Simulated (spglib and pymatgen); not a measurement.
Space group P6₃/mcm (No. 193); a = b = 8.437 Å, c = 6.333 Å, α = β = 90.00°, γ = 120.00°

```json
[
 {"atom": "Ho", "site": "4d", "symmetry": "3.2", "x": "0.3333", "y": "0.6667", "z": "0.0000"},
 {"atom": "Ho", "site": "6g", "symmetry": "m2m", "x": "0.2240", "y": "0.2240", "z": "0.2500"},
 {"atom": "Si", "site": "6g", "symmetry": "m2m", "x": "0.5930", "y": "0.5930", "z": "0.2500"},
 {"atom": "C", "site": "2b", "symmetry": "-3.m", "x": "0.0000", "y": "0.0000", "z": "0.0000"}
]
```

**Question.** Decompose the zone-centre vibrations into irreducible representations and say which are IR or Raman active.

**Answer.** Point group 6/mmm, 18 atoms in the primitive cell, 54 modes. Γ = 2A1g + 3A2g + B1g + 2B2g + 3E1g + 5E2g + 4A2u + 4B1u + 2B2u + 6E1u + 4E2u. Acoustic: A2u + E1u. IR active: 3A2u + 5E1u. Raman active: 2A1g + 3E1g + 5E2g. Silent: 3A2g + B1g + 2B2g + 4B1u + 2B2u + 4E2u. (Labels as in phonopy's character tables, standard setting.)

The structure is the DFT-relaxed one (GGA, GGA+U or r2SCAN) of Materials Project entry mp-1106179. Analysis: spglib and pymatgen, 0.01 Å.
